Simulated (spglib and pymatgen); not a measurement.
Space group I4/mmm (No. 139); a = b = 3.672 Å, c = 3.359 Å, α = β = γ = 90.00°

| atom | site | symmetry | x | y | z |
|---|---|---|---|---|---|
| Mg | 2a | 4/mmm | 0.0000 | 0.0000 | 0.0000 |

The cell is strained by -3 % along [110]; perpendicular directions and fractional coordinates are kept.

Q: What space group results, and how do the sites split?

A: Orthorhombic, point group mmm (order 8, from 16), Pearson symbol oF4. Geometry alone; nothing is said of energy. Sites in one of the equivalent settings:

Space group Fmmm (No. 69); a = 3.3588 Å, b = 5.0372 Å, c = 5.1930 Å, α = β = γ = 90.00°

| atom | site | symmetry | x | y | z |
|---|---|---|---|---|---|
| Mg | 4a | mmm | 0.0000 | 0.0000 | 0.0000 |

Structure: Materials Project mp-1056351, relaxed with DFT. Worked out with spglib and pymatgen to 0.01 Å.
